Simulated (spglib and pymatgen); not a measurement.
**TmH₂ClO₂ in Pnma**

Space group Pnma (No. 62); a = 13.1197 Å, b = 3.5408 Å, c = 6.3200 Å, α = 90.00°, β = 90.00°, γ = 90.00°

```
atom  site  symmetry       x       y       z
----  ----  --------  ------  ------  ------
Tm      4c       .m.  0.0495  0.7500  0.2502
H       4c       .m.  0.1490  0.2500  0.9587
H       4c       .m.  0.3844  0.2500  0.1793
Cl      4c       .m.  0.2040  0.2500  0.3806
O       4c       .m.  0.0771  0.2500  0.0016
O       4c       .m.  0.4549  0.2500  0.1284
```

All Tm atoms are moved by 0.15 Å along [010], the rest is kept.

Question: Give the symmetry of the changed crystal and its independent sites.

Answer: Orthorhombic, point group mm2 (order 4, from 8), Pearson symbol oP24. Geometry alone; nothing is said of energy. Sites in one of the equivalent settings:

Space group Pna2₁ (No. 33); a = 13.120 Å, b = 6.320 Å, c = 3.541 Å, α = β = γ = 90.00°

```json
[
 {"atom": "Tm", "site": "4a", "symmetry": "1", "x": "0.0495", "y": "0.7498", "z": "0.2924"},
 {"atom": "H", "site": "4a", "symmetry": "1", "x": "0.1490", "y": "0.0413", "z": "0.7500"},
 {"atom": "H", "site": "4a", "symmetry": "1", "x": "0.1156", "y": "0.3207", "z": "0.2500"},
 {"atom": "Cl", "site": "4a", "symmetry": "1", "x": "0.2960", "y": "0.1194", "z": "0.2500"},
 {"atom": "O", "site": "4a", "symmetry": "1", "x": "0.4229", "y": "0.4984", "z": "0.2500"},
 {"atom": "O", "site": "4a", "symmetry": "1", "x": "0.0451", "y": "0.3717", "z": "0.2500"}
]
```

The structure is the DFT-relaxed one (GGA, GGA+U or r2SCAN) of Materials Project entry mp-1190688. (spglib and pymatgen; tolerance 0.01 Å.)
